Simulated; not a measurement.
A set of cells, compared by their step of the vacuum level across the slab (top less bottom).

Cell A: a slab of composition MoWSe4, 6 atoms, hexagonal cell of 3.30 Å (9.4 Å²), symmetry P3m1 within 0.02 Å, 9.7 Å thick under 16 Å of vacuum, in-plane vectors held at the given values, so it may be strained; planes from bottom to top: Se | Mo | Se × 2 | W | Se, in two parts with no bond between them, 3.0 Å apart at the widest; a model cell; spin state with PBE: run without spin, k-point mesh 10×10×1.
```xyz
6
Lattice="3.3000 0.0000 0.0000 -1.6500 2.8579 0.0000 0.0000 0.0000 25.8500" Properties=species:S:1:pos:R:3 pbc="T T T"
Mo     0.0000     0.0000     9.7391
Se     1.6500     0.9526    11.4059
Se     1.6500     0.9526     8.0718
W      0.0000     1.9053    16.1000
Se     0.0000     0.0000    17.7793
Se     0.0000     0.0000    14.4240
```

Cell B: a slab of composition MoWSe4, 6 atoms, hexagonal cell of 3.30 Å (9.4 Å²), symmetry P3m1 within 0.02 Å, 10.4 Å thick under 16 Å of vacuum, in-plane vectors held at the given values, so it may be strained; planes from bottom to top: Se | Mo | Se × 2 | W | Se, in two parts with no bond between them, 3.7 Å apart at the widest; a model cell; spin state with PBE: run without spin, k-point mesh 10×10×1.
```yaml
crystal:
  lattice:
    - [3.30000, 0.00000, 0.00000]
    - [-1.65000, 2.85788, 0.00000]
    - [0.00000, 0.00000, 26.45000]
  atoms:
    - { symbol: Mo, position: [0.00000, 0.00000, 0.36740] }
    - { symbol: Se, position: [0.66667, 0.33333, 0.43044] }
    - { symbol: Se, position: [0.66667, 0.33333, 0.30431] }
    - { symbol: W, position: [0.00000, 0.00000, 0.63222] }
    - { symbol: Se, position: [0.66667, 0.33333, 0.69572] }
    - { symbol: Se, position: [0.66667, 0.33333, 0.56877] }
```

Cell C: a slab of composition MoWSe4, 6 atoms, hexagonal cell of 3.30 Å (9.4 Å²), symmetry P3m1 within 0.02 Å, 9.7 Å thick under 16 Å of vacuum, in-plane vectors held at the given values, so it may be strained; planes from bottom to top: Se | Mo | Se × 2 | W | Se, in two parts with no bond between them, 3.0 Å apart at the widest; a model cell; spin state with PBE: run without spin, k-point mesh 10×10×1.
```
CELL_PARAMETERS angstrom
      3.30000     0.00000     0.00000
     -1.65000     2.85788     0.00000
      0.00000     0.00000    25.85000
ATOMIC_POSITIONS crystal
  Mo 0.00000 0.00000 0.37692
  Se 0.66667 0.33333 0.44132
  Se 0.66667 0.33333 0.31237
  W  0.66667 0.33333 0.62273
  Se 0.33333 0.66667 0.68766
  Se 0.33333 0.66667 0.55784
```

Computed with an electronic-structure code (plane waves, PAW), its PAW set soft_1, cutoff 420 eV, 500 eV for r2SCAN. The structures are at rest with PBE+D3(BJ), within the held lattices; other levels are single points on them. HSE06 runs on coarser k-point meshes. Neutral cells; Fermi-Dirac smearing of at most 0.05 eV in the solids, energies taken to zero width. The lattices are those relaxed with PBE+D3(BJ) or held as stated, so at other levels the solids can be strained, which adds to the spread. No structure search was made; lower ones may exist. The runs are scalar-relativistic, without spin-orbit coupling. The d electrons get no Hubbard U. Values are for these cell sizes. A dispersion term ran beside these levels; it doesn't touch the electrons. The step measures the slab's dipole per area along the normal.

Give the step of the vacuum level across the slab (top less bottom) (eV) at the level PBE, cell by cell.


| system | PBE |
|---|---|
| A | 0.02 |
| B | -0.03 |
| C | -0.12 |

With PBE the value is lowest for C and highest for A.

How do the other levels compare?


```json
[
 {"system": "A", "r2SCAN": "0.03", "HSE06": "0.03"},
 {"system": "B", "r2SCAN": "-0.02", "HSE06": "-0.02"},
 {"system": "C", "r2SCAN": "-0.12", "HSE06": "-0.12"}
]
```

With r2SCAN the value is lowest for C and highest for A. With HSE06 the value is lowest for C and highest for A.

The program is a code for electronic structure.
